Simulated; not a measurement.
AlF2, SMILES [F][Al][F], multiplicity 2.

Coordinates come from a ωB97X-D3(BJ)/def2-TZVP optimisation. The multiplicity is an assumed one; other spin states were not compared. The isomer is the one that the SMILES or the coordinates give; other isomers of the formula were not compared.

Two levels are set side by side: PBE/def2-TZVPD and PBE0/def2-TZVPD. Energy differences of separate SCF runs at the same geometry; the states with an electron removed or added have multiplicity 1 and 1. Differences are taken from unrounded values.

```json
[
 {"quantity": "vertical ionisation energy (eV)", "PBE0": "9.70", "PBE": "9.55", "PBE minus PBE0": "-0.15"},
 {"quantity": "vertical electron affinity (eV)", "PBE0": "1.62", "PBE": "1.68", "PBE minus PBE0": "0.05"}
]
```
